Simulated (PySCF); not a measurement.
Gas-phase reaction: SnO + H2O2 → Sn(OH)2 + O

Computed with PySCF and rigid-rotor harmonic-oscillator thermochemistry at 1 bar. S°(298 K) at PBE0/def2-TZVP differs from the NASA 1993 table for H2O2 (-8 J/mol/K); whether the harmonic model or the table's entry is off was not settled. † marks an energy on the PBE0/def2-TZVP geometry and frequencies; other levels use their own. Open shells (unrestricted): O (multiplicity 3, electronic degeneracy 9); the rest are closed-shell singlets. Spin-orbit splitting is ignored; it lowers the true energy and changes the entropy of O. Sn: scalar-relativistic def2 core potential, no spin-orbit coupling. No R ln 2 is added for the mirror-image form of H2O2. Sn(OH)2: computed as isolated molecules; such fragments, hydroxides, amides, oligomers or adducts are transient or little studied in the gas. The harmonic model lacks anharmonicity and excited electronic states, which grow with temperature; levels with a mode under 35 cm⁻¹ are left out. Internal rotation in H2O2, Sn(OH)2 is treated as a harmonic vibration of one conformer, which makes the entropy rough.

ΔH° and ΔS° at 298 K: HF/def2-TZVP† -313 kJ, -2 J/K; PBE/def2-SVP 39 kJ, -3 J/K; PBE0/def2-TZVP -40 kJ, -2 J/K; ωB97M-V/def2-TZVP† -44 kJ, -2 J/K; ωB97X-V/def2-TZVP† -43 kJ, -2 J/K.

Task: With the heat capacities included, give log10 K (1 bar) at 600, 800, 1000, 1200, 2500 K from HF/def2-TZVP†, PBE/def2-SVP, PBE0/def2-TZVP, ωB97M-V/def2-TZVP†, ωB97X-V/def2-TZVP†.

Result: 
| T (K) | HF/def2-TZVP† | PBE/def2-SVP | PBE0/def2-TZVP | ωB97M-V/def2-TZVP† | ωB97X-V/def2-TZVP† |
|---|---|---|---|---|---|
| 600 | 27.3 | -3.3 | 3.6 | 3.9 | 3.9 |
| 800 | 20.7 | -2.4 | 2.9 | 3.1 | 3.1 |
| 1000 | 16.7 | -1.7 | 2.5 | 2.7 | 2.6 |
| 1200 | 14.1 | -1.3 | 2.2 | 2.4 | 2.4 |
| 2500 | 7.5 | 0.0 | 1.8 | 1.8 | 1.8 |
